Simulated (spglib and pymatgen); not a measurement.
# CdAs: one structure

An unreduced description of a crystal follows.

```
CdAs
1.0
    6.03383     0.00000     0.00000
    0.00000    -7.87324     8.09276
    0.00000     0.00000    -8.09276
As Cd
8 8
Direct
  0.10052   0.55095   0.39334
  0.10052   0.92065   0.26304
  0.33554   0.42065   0.76304
  0.83554   0.05095   0.20256
  0.83554   0.42065   0.07226
  0.60052   0.92065   0.57226
  0.33554   0.05095   0.89334
  0.60052   0.55095   0.70256
  0.92142   0.61584   0.00085
  0.42142   0.85576   0.96475
  0.01464   0.11584   0.72483
  0.51464   0.35576   0.24077
  0.92142   0.85576   0.74077
  0.51464   0.11584   0.50085
  0.42142   0.61584   0.22483
  0.01464   0.35576   0.46475
```

**Question.** Find the space group, the conventional cell and the occupied Wyckoff positions.

**Answer.** Orthorhombic, point group mmm, Pearson symbol oP16; the primitive cell holds 16 atoms. Sites, in one of the equivalent choices of origin:

Space group Pbca (No. 61); a = 6.0338 Å, b = 7.8732 Å, c = 8.0928 Å, α = β = γ = 90.00°

```json
[
 {"atom": "Cd", "site": "8c", "symmetry": "1", "x": "0.4534", "y": "0.3700", "z": "0.3620"},
 {"atom": "As", "site": "8c", "symmetry": "1", "x": "0.1325", "y": "0.0651", "z": "0.0954"}
]
```

Structure: Materials Project mp-7373, relaxed with DFT. (spglib and pymatgen; tolerance 0.01 Å.)
